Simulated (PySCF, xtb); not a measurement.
C3H11ClSi2, SMILES CC[Si@@](C)([SiH3])Cl.

GFN2-xTB (xtb 6.7.1) at its own geometry gives an orbital gap of 4.44 eV and a dipole moment of 1.94 D.

Coordinates come from a r2SCAN-D4/def2-SVP optimisation. The structure was generated by enumeration; whether it is a known compound was not checked. The values are those of a single conformer.

Problem. What does PBE/def2-TZVP (PySCF) give? (The exact figures need the calculation; the answer reports its results.)

Solution. gap 5.71 eV (levels -6.55 and -0.84 eV), dipole 2.07 D.
